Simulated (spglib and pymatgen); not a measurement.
**Ba2CeTaO6: a form to analyse**

Space group C2/m (No. 12); a = 10.580 Å, b = 6.113 Å, c = 6.156 Å, α = 90.00°, β = 125.23°, γ = 90.00°

```csv
atom,site,symmetry,x,y,z
Ba,4i,m,0.2484,0.0000,0.7447
Ce,2a,2/m,0.0000,0.0000,0.0000
Ta,2d,2/m,0.0000,0.5000,0.5000
O,4i,m,0.2699,0.0000,0.2165
O,8j,1,0.0280,0.2668,0.2982
```

**Question.** List the spots of the zero-order Laue zone for the beam along [010].

**Answer.** one of each Friedel pair, out to 0.76 1/Å (kinematic intensities, thin crystal, no double diffraction; above 0.5 % of the strongest):

| hkl | g (1/Å) | d (Å) | I (%) |
|---|---|---|---|
| 200 | 0.231 | 4.321 | 0.6 |
| 2 0 -2 | 0.325 | 3.078 | 91 |
| 201 | 0.382 | 2.616 | 0.6 |
| 4 0 -1 | 0.384 | 2.603 | 2.3 |
| 002 | 0.398 | 2.515 | 5.5 |
| 4 0 -2 | 0.400 | 2.500 | 5.6 |
| 400 | 0.463 | 2.161 | 100 |
| 2 0 -3 | 0.500 | 1.999 | 1.4 |
| 202 | 0.564 | 1.774 | 42 |
| 6 0 -2 | 0.567 | 1.763 | 31 |
| 003 | 0.597 | 1.676 | 0.9 |
| 401 | 0.600 | 1.667 | 2.6 |
| 4 0 -4 | 0.650 | 1.539 | 48 |
| 6 0 -4 | 0.691 | 1.447 | 1.7 |
| 203 | 0.754 | 1.326 | 0.7 |
| 8 0 -3 | 0.759 | 1.318 | 1.1 |

The structure is the DFT-relaxed one (GGA, GGA+U or r2SCAN) of Materials Project entry mp-1078874. (spglib and pymatgen; tolerance 0.01 Å.)
